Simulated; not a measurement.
Unnamed-code run on Sb (P6_3/mmc, 4 atoms in the cell): self-consistent single point.

Level of theory: PBE (plane waves, PAW; the unnamed code).

```
Sb
1.0
    3.48840     0.00000     0.00000
   -1.74420     3.02104     0.00000
    0.00000     0.00000    11.22395
Sb
4
Direct
  0.00000   0.00000   0.00000
  0.00000   0.00000   0.50000
  0.33333   0.66667   0.25000
  0.66667   0.33333   0.75000
```

Reference input (self-consistent single point, DFT, PBE, plane waves, default PAW files): kpoints.mp_grid.grid = 6 6 2; hamiltonian.xc = pbe; hamiltonian.pseudopotentials = {kind: paw} (the program's default PAW files); scf.occupations.method = cold; scf.occupations.width = 0.1 eV. This run's input differs from it in these lines:

Input for the unnamed code:
```diff
@@ -12,3 +12,3 @@
   mp_grid:
-    grid: [6, 6, 2]
+    grid: [7, 7, 2]
 hamiltonian:
@@ -20,3 +20,3 @@
     method: cold
-    width: 0.1 eV
+    width: 0.3 eV
 output:
```

Log, with long lists cut:

```
SCF iter   1: F=—  HF=-25936.680353 eV  |F-HF|=—  |Δ(HF+E_count)|=         —  Δρ=9.94e-4  dr2=1.15e-3  ethr=1.77e-3  ⟨swp⟩=7.1  Hψ=2261  notcnv=0
all-band conjugate gradients solve this SCF's bands
preconditioner: auto → Kerker (q_TF=auto, 2.436 Å⁻¹)
SCF iter   2: F=—  HF=-25936.677868 eV  |F-HF|=—  |Δ(HF+E_count)|=   2.48e-3  S|Δr|=    0.00e0  Δρ=6.47e-4  dr2=5.37e-4  ethr=1.91e-6  ⟨swp⟩=2.4  Hψ=1191  notcnv=0
SCF iter   3: F=—  HF=-25936.678078 eV  |F-HF|=—  |Δ(HF+E_count)|=   2.09e-4  S|Δr|=    0.00e0  Δρ=2.67e-4  dr2=1.19e-4  ethr=8.95e-7  ⟨swp⟩=2.0  Hψ=704  notcnv=0
SCF iter   4: F=—  HF=-25936.678102 eV  |F-HF|=—  |Δ(HF+E_count)|=   2.43e-5  S|Δr|=    0.00e0  Δρ=9.73e-5  dr2=6.43e-6  ethr=1.99e-7  ⟨swp⟩=2.0  Hψ=709  notcnv=0
SCF iter   5: F=—  HF=-25936.678095 eV  |F-HF|=—  |Δ(HF+E_count)|=   6.84e-6  S|Δr|=    0.00e0  Δρ=1.57e-5  dr2=3.40e-7  ethr=1.07e-8  ⟨swp⟩=2.0  Hψ=1029  notcnv=0
SCF iter   6: F=-25936.678095 eV  HF=-25936.678095 eV  |F-HF|=1.14e-8  |Δ(HF+E_count)|=   4.10e-8  S|Δr|=    0.00e0  Δρ=5.40e-6  dr2=2.34e-8  ethr=1.67e-10  ⟨swp⟩=7.8  Hψ=2289  notcnv=0
SCF 1 converged in 6 iterations: F = -25936.678095 eV  dr2 = 2.34e-8
Stability not checked (fill_not_monotonic)
Free energy (F): -25936.678095 eV
Internal energy: -25936.708073 eV  (E = F + TS)
E sigma→0 (E₀):  -25936.688088 eV
Entropy (-TS):   0.029978 eV (7.494 meV/atom)
Fermi energy:    10.095925 eV
--- Forces (eV/Å), atoms counted from 1 ---
  atom   1  Sb     0.00000000     0.00000000    -0.00000000
   [... zero for the other atoms too ...]
--- Stress (GPa, compression-positive) ---
       -3.997020       0.000000       0.000000
        0.000000      -3.997020      -0.000000
        0.000000      -0.000000      -3.077148
  P = ⅓ Tr σ = -3.6904 GPa (-36.904 kbar)
  The stress holds the Pulay correction. Without it, at fixed plane waves, as pw.x and ABINIT print it: P = -3.7228 GPa
```

The run converged in 6 iterations. Against the reference run the free energy rises by 38.1 meV/atom and the pressure stays near -3.69 GPa while the zz stress (positive for compression) goes from -0.69 to -3.08 GPa.

The starting cell was generated: these elements placed on a structure prototype, without a prior relaxation; it need not be a known phase or ordering of this composition. Its lattice was rescaled by a random factor within 2.5 % of one. With a pressure of about -4 GPa the cell is away from its equilibrium volume at this level. The unnamed code's pressure includes its estimate of the finite-basis (Pulay) stress.
